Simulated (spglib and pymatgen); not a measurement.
## Y$_{3}$Zn$_{11}$ in Immm

Space group Immm (No. 71); a = 4.331 Å, b = 8.810 Å, c = 12.816 Å, α = 90.00°, β = 90.00°, γ = 90.00°

| atom | site | symmetry | x | y | z |
|---|---|---|---|---|---|
| Y | 2a | mmm | 0.0000 | 0.0000 | 0.0000 |
| Y | 4i | mm2 | 0.0000 | 0.0000 | 0.2944 |
| Zn | 2d | mmm | 0.0000 | 0.5000 | 0.0000 |
| Zn | 4h | m2m | 0.0000 | 0.1859 | 0.5000 |
| Zn | 8l | m.. | 0.0000 | 0.3604 | 0.3418 |
| Zn | 8l | m.. | 0.0000 | 0.2821 | 0.1389 |

Describe the stacking of atomic layers parallel to (010) and the surface mesh of an ideal cut.

Surface mesh 4.331 Å × 12.816 Å, angle 90.0°, area 55.51 Å². The stacking repeats (up to a lateral shift) every 4.405 Å. Layers (atoms within 0.1 Å grouped), per mesh:

```csv
layer,height (Å),atoms,gap to next (Å)
1,0.00,Y3 Zn,1.23
2,1.23,Zn2,0.41
3,1.64,Zn,0.28
4,1.92,Zn2,0.57
5,2.49,Zn2,0.28
6,2.77,Zn,0.41
7,3.18,Zn2,1.23
```

Structure: Materials Project mp-1103536, relaxed with DFT. Worked out with spglib and pymatgen to 0.01 Å.
